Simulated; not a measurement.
# EuO: non-collinear orders

Do the moments of EuO prefer to cant? Several patterns are started on spinors.

Method: PBEsol with U = 6 eV on Eu f (ortho-atomic projectors), PAW set soft_1 (files made for PBE).

Most raw output is cut from this account.

## 1. Starting point

Symmetry: Fm-3m, No. 225, cubic system. The conventional cell has a = 5.144 Å, b = 5.144 Å, c = 5.144 Å, α = 90.00°, β = 90.00°, γ = 90.00°. Eu has 6 O at 2.57 Å nearest. O has 6 Eu at 2.57 Å nearest. Farther neighbours and most contacts between anions are not listed.

The cell of this run holds 6 atoms, 3 of them with a starting moment; values «a cell» refer to the cell of the run in question.

## 2. The collinear state

The work starts on two spin channels, which tell the size of the moments.

The input, input.yaml:

```yaml
crystal:
  lattice:
    - [0.0, 2.57195, 2.57195]
    - [2.57195, 0.0, 2.57195]
    - [7.71585, 7.71585, 0.0]
  atoms:
    - { symbol: Eu, position: [0.0, 0.0, 0.0], spin: 7.0 }
    - { symbol: Eu, position: [0.0, 0.0, 0.3333333333], spin: 7.0 }
    - { symbol: Eu, position: [0.0, 0.0, 0.6666666667], spin: 7.0 }
    - { symbol: O, position: [0.5, 0.5, 0.1666666667] }
    - { symbol: O, position: [0.5, 0.5, 0.5] }
    - { symbol: O, position: [0.5, 0.5, 0.8333333333] }
magnetization:
  spin_polarized: true
kpoints:
  mp_grid: { grid: [8, 8, 8] }
hamiltonian:
  xc: pbesol
  hubbard:
    projectors: ortho-atomic
    sites: [{ species: Eu, l: f, u_eff: 6.0 }]
  pseudopotentials: { kind: paw, paw: { folder: soft_1 }, xc_functional: pbe }
scf:
  occupations: { method: fermi_dirac, width: 0.05 }
  max_iter: 120
  convergence: { dr2_threshold: 1.0e-08 }
output:
  write_density: true
  write_potential: true
  elf: true
  volumetric_format: npy
```

Started as:

```sh
dft run input.yaml --threads 2 --pin off --max-ram 5632MiB --backend cpu --events-out ev --progress --plain --runs-dir out
```

The job ended after 65 s (2 threads of Arm Neoverse V2, shared host; peak memory 0.9 GiB).

Spin moment in the atom's sphere by atom:

| atom | spin moment in the atom's sphere (μB) |
| --- | --- |
| Eu1 | 6.75 |
| Eu2 | 6.75 |
| Eu3 | 6.75 |
| O4 | -0.09 |
| O5 | -0.09 |
| O6 | -0.09 |

Tables count atoms from 1; parts of the log count from 0.

The run ends ferromagnetic, with a net moment of 21 μB a cell. Only this order was typed.

Spin density in the ac plane at fractional y = 0.000, with atoms of Eu within 0.2 Å of it.

Ten even steps from '0' (0 e/Å³) to '9' (13 e/Å³), each cell a mean:
```
76300000000003
01000000000000
00000000000000
00000000000000
00000000000000
00000000000000
10000000000022
95100000000038
76300000000013
01000000000000
00000000000000
00000000000000
00000000000000
00000000000000
20000000000023
95100000000038
76300000000013
01000000000000
00000000000000
00000000000000
00000000000000
00000000000000
10000000000023
95100000000038
```
Columns run along a (3.6 Å), rows up along c (10.9 Å). Atoms in or near the plane, at fractional coordinates: Eu at (0.00, 0.00), Eu at (0.00, 0.33), Eu at (0.00, 0.67).

Valence density in the ac plane at fractional y = 0.000, with atoms of Eu within 0.2 Å of it. It is the smooth field of the valence electrons, not physical close to the nuclei.

Ten steps, logarithmic in the rise over the least value, from '0' (0 e/Å³) to '9' (15 e/Å³), each cell a mean:
```
99864200002468
66654200000134
23332100000001
00000000000000
00000000001111
32100000123444
76420000124678
99742000024689
99864200002468
66654200000134
22332100000001
00000000000000
00000000001111
32100000123444
76420000124678
99742000024689
99864200002468
66654200000134
22332100000001
00000000000000
00000000001111
32100000123444
76420000124678
99742000024689
```
Columns run along a (3.6 Å), rows up along c (10.9 Å). Atoms in or near the plane, at fractional coordinates: Eu at (0.00, 0.00), Eu at (0.00, 0.33), Eu at (0.00, 0.67).

ELF in the ac plane at fractional y = 0.000, with atoms of Eu within 0.2 Å of it. It is the smooth field of the valence electrons, not physical close to the nuclei.

Values, 24 rows by 14 columns, each cell a mean:
```
0.32 0.36 0.64 0.74 0.61 0.28 0.07 0.05 0.05 0.08 0.27 0.60 0.71 0.59
0.71 0.72 0.73 0.72 0.61 0.32 0.09 0.06 0.09 0.09 0.07 0.18 0.41 0.61
0.29 0.40 0.45 0.43 0.33 0.17 0.07 0.06 0.10 0.13 0.12 0.08 0.08 0.14
0.04 0.06 0.07 0.08 0.07 0.06 0.04 0.04 0.06 0.07 0.08 0.07 0.06 0.04
0.07 0.05 0.06 0.09 0.11 0.10 0.07 0.05 0.06 0.10 0.16 0.19 0.18 0.13
0.47 0.29 0.13 0.07 0.10 0.12 0.09 0.06 0.12 0.32 0.52 0.62 0.64 0.60
0.69 0.70 0.56 0.26 0.09 0.07 0.07 0.06 0.13 0.42 0.67 0.74 0.69 0.63
0.13 0.43 0.70 0.65 0.38 0.11 0.04 0.04 0.07 0.28 0.60 0.73 0.56 0.18
0.33 0.37 0.64 0.74 0.61 0.28 0.07 0.05 0.05 0.09 0.28 0.60 0.71 0.58
0.71 0.72 0.74 0.72 0.61 0.33 0.09 0.06 0.09 0.09 0.07 0.18 0.41 0.62
0.28 0.40 0.45 0.43 0.33 0.17 0.07 0.06 0.10 0.13 0.12 0.07 0.07 0.13
0.04 0.06 0.07 0.08 0.07 0.06 0.04 0.04 0.06 0.07 0.08 0.07 0.06 0.04
0.07 0.05 0.06 0.09 0.11 0.10 0.07 0.05 0.06 0.10 0.15 0.18 0.17 0.12
0.47 0.29 0.12 0.07 0.10 0.13 0.09 0.06 0.12 0.32 0.52 0.63 0.64 0.60
0.67 0.70 0.57 0.27 0.10 0.07 0.07 0.06 0.13 0.42 0.67 0.74 0.68 0.62
0.15 0.44 0.70 0.65 0.37 0.11 0.04 0.04 0.07 0.28 0.60 0.73 0.57 0.19
0.32 0.36 0.64 0.74 0.61 0.27 0.07 0.05 0.05 0.09 0.28 0.61 0.71 0.58
0.71 0.72 0.73 0.72 0.61 0.32 0.09 0.06 0.09 0.09 0.07 0.17 0.41 0.61
0.29 0.40 0.45 0.43 0.33 0.17 0.07 0.06 0.10 0.13 0.12 0.07 0.07 0.14
0.04 0.06 0.08 0.09 0.08 0.06 0.04 0.04 0.06 0.07 0.08 0.07 0.06 0.04
0.07 0.05 0.06 0.09 0.11 0.10 0.07 0.05 0.05 0.10 0.15 0.18 0.17 0.12
0.47 0.29 0.13 0.07 0.10 0.13 0.09 0.06 0.12 0.32 0.53 0.63 0.65 0.61
0.68 0.70 0.56 0.27 0.10 0.07 0.07 0.06 0.13 0.42 0.67 0.74 0.68 0.62
0.14 0.44 0.71 0.64 0.37 0.10 0.04 0.04 0.07 0.29 0.61 0.73 0.56 0.18
```
Columns run along a (3.6 Å), rows up along c (10.9 Å). Atoms in or near the plane, at fractional coordinates: Eu at (0.00, 0.00), Eu at (0.00, 0.33), Eu at (0.00, 0.67).

## 3. Mesh refined

Levels at the Fermi energy are partly filled, so moments and energy differences can hang on the k-mesh, and the state is solved again on a denser one.

input.yaml, the sections that differ from step 2:

```yaml
crystal:
  lattice:
    - [0.0, 2.57195, 2.57195]
    - [2.57195, 0.0, 2.57195]
    - [7.71585, 7.71585, 0.0]
  atoms:
    - { symbol: Eu, position: [0.0, 0.0, 0.0], spin: 6.75 }
    - { symbol: Eu, position: [0.0, 0.0, 0.3333333333], spin: 6.75 }
    - { symbol: Eu, position: [0.0, 0.0, 0.6666666667], spin: 6.75 }
    - { symbol: O, position: [0.5, 0.5, 0.1666666667] }
    - { symbol: O, position: [0.5, 0.5, 0.5] }
    - { symbol: O, position: [0.5, 0.5, 0.8333333333] }
kpoints:
  mp_grid: { grid: [15, 15, 5] }
basis:
  ecutwfc: 420.0
checkpoint:
  read: start
  write: ck
  compress: false
  write_wavefunctions: false
  write_every: 100000
# magnetization, hamiltonian, scf: as in step 2
# output: removed
```

Started as:

```sh
dft run input.yaml --threads 4 --pin off --max-ram 11264MiB --backend cpu --events-out ev --progress --plain --runs-dir out
```

Elapsed: 15 s, on 4 threads; peak memory 1.3 GiB.

Spin moment in the atom's sphere by atom:

| atom | spin moment in the atom's sphere (μB) |
| --- | --- |
| Eu1 | 6.75 |
| Eu2 | 6.75 |
| Eu3 | 6.75 |
| O4 | -0.09 |
| O5 | -0.09 |
| O6 | -0.09 |

The run ends ferromagnetic, with a net moment of 21 μB a cell, against 21 μB on the first mesh.

Signs and angles in the names of the patterns follow the order of the magnetic atoms in the input, which need not be their order in space.

In the spinor runs that follow the search for lower states is off.

## 4. Start: ferro

The parallel pattern comes first.

input.yaml, the sections that differ from step 3:

```yaml
crystal:
  lattice:
    - [0.0, 2.57195, 2.57195]
    - [2.57195, 0.0, 2.57195]
    - [7.71585, 7.71585, 0.0]
  atoms:
    - { symbol: Eu, position: [0.0, 0.0, 0.0], spin: 6.75, spin_axis: [0.0, 0.0, 1.0] }
    - { symbol: Eu, position: [0.0, 0.0, 0.3333333333], spin: 6.75, spin_axis: [0.0, 0.0, 1.0] }
    - { symbol: Eu, position: [0.0, 0.0, 0.6666666667], spin: 6.75, spin_axis: [0.0, 0.0, 1.0] }
    - { symbol: O, position: [0.5, 0.5, 0.1666666667] }
    - { symbol: O, position: [0.5, 0.5, 0.5] }
    - { symbol: O, position: [0.5, 0.5, 0.8333333333] }
scf:
  occupations: { method: fermi_dirac, width: 0.05 }
  max_iter: 120
  convergence: { dr2_threshold: 1.0e-08 }
  lower_state_search: "off"
magnetization:
  noncollinear: true
# kpoints, hamiltonian, basis: as in step 3
# checkpoint: removed
```

Started as:

```sh
dft run input.yaml --threads 2 --pin off --max-ram 5632MiB --backend cpu --events-out ev --progress --plain --runs-dir out
```

Run time: 14 min. Hardware: 2 threads; peak memory 4.9 GiB.

It ends ferromagnetic; the largest site carries 6.75 μB.

Spin moment in the atom's sphere by atom:

| atom | x (μB) | y (μB) | z (μB) | size |
| --- | --- | --- | --- | --- |
| Eu1 | 0.00 | 0.00 | 6.75 | 6.75 |
| Eu2 | 0.00 | 0.00 | 6.75 | 6.75 |
| Eu3 | 0.00 | 0.00 | 6.75 | 6.75 |
| O4 | 0.00 | 0.00 | -0.09 | 0.09 |
| O5 | 0.00 | 0.00 | -0.09 | 0.09 |
| O6 | 0.00 | 0.00 | -0.09 | 0.09 |

## 5. Start: 120 degrees in the xy plane

A symmetric pattern; a run keeps it where it is stationary.

input.yaml, the sections that differ from step 4:

```yaml
crystal:
  lattice:
    - [0.0, 2.57195, 2.57195]
    - [2.57195, 0.0, 2.57195]
    - [7.71585, 7.71585, 0.0]
  atoms:
    - { symbol: Eu, position: [0.0, 0.0, 0.0], spin: 6.75, spin_axis: [1.0, 0.0, 0.0] }
    - { symbol: Eu, position: [0.0, 0.0, 0.3333333333], spin: 6.75, spin_axis: [-0.5, 0.866025, 0.0] }
    - { symbol: Eu, position: [0.0, 0.0, 0.6666666667], spin: 6.75, spin_axis: [-0.5, -0.866025, 0.0] }
    - { symbol: O, position: [0.5, 0.5, 0.1666666667] }
    - { symbol: O, position: [0.5, 0.5, 0.5] }
    - { symbol: O, position: [0.5, 0.5, 0.8333333333] }
output:
  write_density: true
  write_potential: true
  elf: true
  volumetric_format: npy
# kpoints, hamiltonian, scf, basis, magnetization: as in step 4
```

Started as:

```sh
dft run input.yaml --threads 4 --pin off --max-ram 11264MiB --backend cpu --events-out ev --progress --plain --runs-dir out
```

Elapsed: 43 min, on 4 threads; peak memory 11 GiB.

The run was cut off at the time left to it in the session, and no result is taken from it.

## 6. Start: collinear ++-

input.yaml, the sections that differ from step 5:

```yaml
crystal:
  lattice:
    - [0.0, 2.57195, 2.57195]
    - [2.57195, 0.0, 2.57195]
    - [7.71585, 7.71585, 0.0]
  atoms:
    - { symbol: Eu, position: [0.0, 0.0, 0.0], spin: 6.75, spin_axis: [0.0, 0.0, 1.0] }
    - { symbol: Eu, position: [0.0, 0.0, 0.3333333333], spin: 6.75, spin_axis: [0.0, 0.0, 1.0] }
    - { symbol: Eu, position: [0.0, 0.0, 0.6666666667], spin: 6.75, spin_axis: [0.0, 0.0, -1.0] }
    - { symbol: O, position: [0.5, 0.5, 0.1666666667] }
    - { symbol: O, position: [0.5, 0.5, 0.5] }
    - { symbol: O, position: [0.5, 0.5, 0.8333333333] }
# kpoints, hamiltonian, scf, basis, magnetization: as in step 5
# output: removed
```

It took 7.2 min on 4 threads; peak memory 5.3 GiB.

It ends ferrimagnetic; the largest site carries 6.75 μB.

Spin moment in the atom's sphere by atom:

| atom | x (μB) | y (μB) | z (μB) | size |
| --- | --- | --- | --- | --- |
| Eu1 | 0.00 | 0.00 | 6.75 | 6.75 |
| Eu2 | 0.00 | 0.00 | 6.75 | 6.75 |
| Eu3 | 0.00 | 0.00 | -6.74 | 6.74 |
| O4 | 0.00 | 0.00 | -0.09 | 0.09 |
| O5 | 0.00 | 0.00 | 0.00 | 0.00 |
| O6 | 0.00 | 0.00 | 0.00 | 0.00 |

## 7. Start: umbrella

input.yaml, the sections that differ from step 6:

```yaml
crystal:
  lattice:
    - [0.0, 2.57195, 2.57195]
    - [2.57195, 0.0, 2.57195]
    - [7.71585, 7.71585, 0.0]
  atoms:
    - { symbol: Eu, position: [0.0, 0.0, 0.0], spin: 6.75, spin_axis: [0.894427, 0.0, 0.447214] }
    - { symbol: Eu, position: [0.0, 0.0, 0.3333333333], spin: 6.75, spin_axis: [-0.447214, 0.774597, 0.447214] }
    - { symbol: Eu, position: [0.0, 0.0, 0.6666666667], spin: 6.75, spin_axis: [-0.447214, -0.774597, 0.447214] }
    - { symbol: O, position: [0.5, 0.5, 0.1666666667] }
    - { symbol: O, position: [0.5, 0.5, 0.5] }
    - { symbol: O, position: [0.5, 0.5, 0.8333333333] }
# kpoints, hamiltonian, scf, basis, magnetization: as in step 6
```

It took 25 min on 4 threads; peak memory 11 GiB.

The run was cut off at the time left to it in the session, and no result is taken from it.

## 8. Side runs that gave no result

| changed | outcome |
| --- | --- |
| none (memory cap of the command) | refused or stopped by the program |

[Logs and program files are shortened in this print: banners, set-up blocks, solver, clock and traceback lines can be left out without a mark of their own.]

[Logs are printed without paths, hosts, clocks, repeated set-up lines and the standing remarks that a program may print on its own settings, such as how far it seeks lower states.]

[Hosts, paths, dates, database ids (printed as entryN), source tags and the programs' standing remarks are cut or masked in the printed files.]
